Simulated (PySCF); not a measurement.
Gas-phase reaction: GeH₂ + 2 O → GeO + H₂O

Computed with PySCF (xtb for GFN2) and rigid-rotor harmonic-oscillator thermochemistry at 1 bar. † marks an energy on the PBE0/def2-TZVP geometry and frequencies; other levels use their own. 6-31G* has spherical d functions here. Open shells (unrestricted): O (multiplicity 3, electronic degeneracy 9); the rest are closed-shell singlets. GFN2 has no spin-polarisation term. Spin-orbit splitting is ignored; it lowers the true energy and changes the entropy of O. B3LYP is the form with VWN-RPA correlation. Ge: all electrons, no relativistic terms. GeH₂: computed as isolated molecules; such fragments, hydroxides, amides, oligomers or adducts are transient or little studied in the gas. The harmonic model lacks anharmonicity and excited electronic states, which grow with temperature; levels with a mode under 35 cm⁻¹ are left out.

```tsv
level	ΔE electronic, kJ	ΔH°(298 K), kJ	ΔS°(298 K), J/K	ΔG°(1800 K), kJ
B3LYP/6-31G*	-958	-929	-131	-669
BLYP/def2-TZVP†	-1062	-1032	-131	-772
GFN2-xTB	-1737	-1706	-132	-1444
HF/def2-TZVP†	-535	-505	-131	-245
M06-2X/def2-TZVP†	-1017	-987	-131	-727
ωB97X-V/def2-TZVP†	-1010	-980	-131	-720
```
ΔH° is lowest at GFN2-xTB and highest at HF/def2-TZVP†. No reference value is set beside these.
